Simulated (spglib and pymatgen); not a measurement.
**Sr₂SmTa(CuO₄)₂: one structure**

```cif
data_Cu2O8SmSr2Ta
_chemical_formula_sum 'Sr2 Sm1 Ta1 Cu2 O8'
_space_group_name_H-M_alt 'P4/mmm'
_space_group_IT_number 123
_space_group_name_Hall '-P 4 2'
_cell_length_a 3.93868
_cell_length_b 3.93868
_cell_length_c 11.76545
_cell_angle_alpha 90.000
_cell_angle_beta 90.000
_cell_angle_gamma 90.000
loop_
_atom_site_label
_atom_site_type_symbol
_atom_site_symmetry_multiplicity
_atom_site_Wyckoff_symbol
_atom_site_fract_x
_atom_site_fract_y
_atom_site_fract_z
_atom_site_occupancy
Sr1 Sr 2 h 0.50000 0.50000 0.20061 1
Sm1 Sm 1 d 0.50000 0.50000 0.50000 1
Ta1 Ta 1 a 0.00000 0.00000 0.00000 1
Cu1 Cu 2 g 0.00000 0.00000 0.35972 1
O1 O 4 i 0.00000 0.50000 0.37202 1
O2 O 2 f 0.00000 0.50000 0.00000 1
O3 O 2 g 0.00000 0.00000 0.16858 1
```

Problem. With the formal charges Sr +2, Sm +3, Ta +5, Cu +2, O -2, give the electrostatic site potentials and the Ewald energy per formula unit.

Solution. Ewald energy -444.71 eV per Sr2SmTa(CuO4)2 (-42908 kJ/mol). Potentials: Sr (2h) -19.33 V, Sm (1d) -29.11 V, Ta (1a) -50.70 V, Cu (2g) -27.07 V, O (4i) 20.43 V, O (2f) 27.69 V, O (2g) 22.20 V (zero of potential: the cell average). This is the point-charge term alone, without repulsion, polarisation or covalency.

The structure is the DFT-relaxed one (GGA, GGA+U or r2SCAN) of Materials Project entry mp-20087. Analysis: spglib and pymatgen, 0.01 Å.
